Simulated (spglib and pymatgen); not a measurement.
**LuGePd: a form to analyse**

Space group Imm2 (No. 44); a = 4.370 Å, b = 20.662 Å, c = 7.609 Å, α = β = γ = 90.00°

```json
[
 {"atom": "Lu", "site": "2a", "symmetry": "mm2", "x": "0.0000", "y": "0.0000", "z": "0.4657"},
 {"atom": "Lu", "site": "4d", "symmetry": "m..", "x": "0.0000", "y": "0.3330", "z": "0.4642"},
 {"atom": "Lu", "site": "2b", "symmetry": "mm2", "x": "0.5000", "y": "0.0000", "z": "0.0485"},
 {"atom": "Lu", "site": "4d", "symmetry": "m..", "x": "0.0000", "y": "0.1665", "z": "0.5421"},
 {"atom": "Ge", "site": "4d", "symmetry": "m..", "x": "0.0000", "y": "0.0657", "z": "0.8484"},
 {"atom": "Ge", "site": "4d", "symmetry": "m..", "x": "0.0000", "y": "0.2370", "z": "0.1591"},
 {"atom": "Ge", "site": "4d", "symmetry": "m..", "x": "0.5000", "y": "0.0921", "z": "0.3456"},
 {"atom": "Pd", "site": "4d", "symmetry": "m..", "x": "0.0000", "y": "0.1051", "z": "0.1744"},
 {"atom": "Pd", "site": "4d", "symmetry": "m..", "x": "0.5000", "y": "0.2319", "z": "0.3317"},
 {"atom": "Pd", "site": "4d", "symmetry": "m..", "x": "0.0000", "y": "0.4274", "z": "0.1785"}
]
```

List the spots of the zero-order Laue zone for the beam along [100].

one of each Friedel pair, out to 0.53 1/Å (kinematic intensities, thin crystal, no double diffraction; above 0.5 % of the strongest):

| hkl | g (1/Å) | d (Å) | I (%) |
|---|---|---|---|
| 002 | 0.263 | 3.805 | 5.0 |
| 060 | 0.290 | 3.444 | 0.9 |
| 042 | 0.326 | 3.063 | 0.7 |
| 0 4 -2 | 0.326 | 3.063 | 0.7 |
| 062 | 0.392 | 2.553 | 100 |
| 0 6 -2 | 0.392 | 2.553 | 100 |
| 033 | 0.420 | 2.380 | 20 |
| 0 3 -3 | 0.420 | 2.380 | 20 |
| 091 | 0.455 | 2.198 | 50 |
| 0 9 -1 | 0.455 | 2.198 | 50 |
| 082 | 0.468 | 2.137 | 0.8 |
| 0 8 -2 | 0.468 | 2.137 | 0.8 |
| 073 | 0.520 | 1.924 | 2.8 |
| 0 7 -3 | 0.520 | 1.924 | 2.8 |
| 004 | 0.526 | 1.902 | 1.2 |

Structure: Materials Project mp-1106214, relaxed with DFT. (spglib and pymatgen; tolerance 0.01 Å.)
